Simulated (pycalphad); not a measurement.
Effect of Ta content in Al-Ta

Source of the numbers: pycalphad with the COST 507 light-alloy database (1999); pressure 1 atm. The database dates from 1999; later assessments differ in places, in temperatures and in the compounds included. Amounts are mole fractions of atoms.

| alloy | liquidus (K) | first solid | solidus (K) | phases at 575 K |
|---|---|---|---|---|
| Al-0.32Ta (at.%) | 1288 | AL3M_D022 | 934 | FCC_A1 0.99, AL3M_D022 0.01 |
| Al-0.43Ta (at.%) | 1326 | AL3M_D022 | 934 | FCC_A1 0.98, AL3M_D022 0.02 |
| Al-0.86Ta (at.%) | 1423 | AL3M_D022 | 934 | FCC_A1 0.97, AL3M_D022 0.03 |
| Al-1.72Ta (at.%) | 1528 | AL3M_D022 | 934 | FCC_A1 0.93, AL3M_D022 0.07 |

Database names, with the compositions (at.%) that they take in these runs: AL3M_D022: Al 75 Ta 25. FCC_A1 is fcc.
